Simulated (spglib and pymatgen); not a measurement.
```cif
data_Ba4Na4S16V4
_chemical_formula_sum 'Na4 Ba4 V4 S16'
_space_group_name_H-M_alt 'P21/c'
_space_group_IT_number 14
_space_group_name_Hall '-P 2ybc'
_cell_length_a 6.53497
_cell_length_b 9.61574
_cell_length_c 12.27311
_cell_angle_alpha 90.000
_cell_angle_beta 109.298
_cell_angle_gamma 90.000
loop_
_atom_site_label
_atom_site_type_symbol
_atom_site_symmetry_multiplicity
_atom_site_Wyckoff_symbol
_atom_site_fract_x
_atom_site_fract_y
_atom_site_fract_z
_atom_site_occupancy
Na1 Na 4 e 0.23087 0.38441 0.47506 1
Ba1 Ba 4 e 0.62236 0.11500 0.34422 1
V1 V 4 e 0.12019 0.88095 0.31528 1
S1 S 4 e 0.68147 0.20977 0.09197 1
S2 S 4 e 0.17692 0.06324 0.42224 1
S3 S 4 e 0.21155 0.93026 0.16463 1
S4 S 4 e 0.21805 0.32945 0.23306 1
```

### Question
List the strongest reflections for Ag Kα radiation (λ = 0.560885 Å).

### Answer
Simulated powder pattern, Ag Kα, λ = 0.560885 Å (kinematic, ideal powder, no thermal factors, no anomalous dispersion; the 30 strongest lines at most, above 1 %, up to 2θ = 30°):

```tsv
2θ (°)	I/Imax (%)	hkl
4.34	58	(011)
5.55	31	(002)
6.19	39	(110)
8.37	100	(-1 2 1)
8.98	44	(013)
9.40	20	(112)
9.45	19	(121)
10.07	26	(-2 0 2)
10.42	30	(-2 1 1)
10.44	16	(200)
10.69	21	(023)
10.96	18	(210)
11.12	80	(-1 1 4)+(004)
11.48	42	(032)
11.93	15	(-2 2 1)
12.06	15	(131)
12.13	37	(211)
12.88	23	(-2 2 3)
13.06	27	(033)+(123)
13.36	55	(132)+(202)
13.40	24	(040)
13.76	23	(104)
14.62	20	(-1 3 4)
14.76	21	(-2 1 5)+(-1 2 5)
16.56	18	(-3 2 3)+(-1 3 5)
16.79	21	(-2 4 2)+(223)
17.73	18	(125)
18.11	19	(321)
19.64	15	(-1 2 7)
20.79	18	(-1 6 1)
```

Coordinates from mp-1227892 of the Materials Project (computed, not measured). (spglib and pymatgen; tolerance 0.01 Å.)
